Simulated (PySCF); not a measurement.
Gas-phase reaction: 2 SnH4 + S6 = 2 SnS + 4 H2S

Energies from PySCF (xtb for GFN2), thermal terms from the rigid-rotor harmonic-oscillator model, ideal gas at 1 bar. † marks an energy on the PBE0/def2-TZVP geometry and frequencies; other levels use their own. MP2 freezes the core. All species are closed-shell singlets. B3LYP is the form with VWN-RPA correlation. Sn: scalar-relativistic def2 core potential, no spin-orbit coupling. MP2 isn't extrapolated to the basis-set limit; its ΔH°(298 K) is -407.7 kJ in def2-SVP and -306.6 kJ in def2-TZVPP. The harmonic model lacks anharmonicity and excited electronic states, which grow with temperature; levels with a mode under 35 cm⁻¹ are left out.

ΔH° and ΔS° at 298 K: B3LYP/def2-TZVP† -322 kJ, 500 J/K; GFN2-xTB -147 kJ, 490 J/K; MP2/def2-TZVPP† -307 kJ, 500 J/K.

Task: With the heat capacities included, give log10 K (1 bar) at 800, 1200, 1600, 1800, 2500 K from B3LYP/def2-TZVP†, GFN2-xTB, MP2/def2-TZVPP†.

Result: 
```
T (K)  B3LYP/def2-TZVP†  GFN2-xTB  MP2/def2-TZVPP†
-----  ----------------  --------  ---------------
800                46.6      34.6             45.6
1200               39.0      30.8             38.3
1600               34.9      28.7             34.4
1800               33.5      27.9             33.1
2500               30.2      26.0             29.9
```
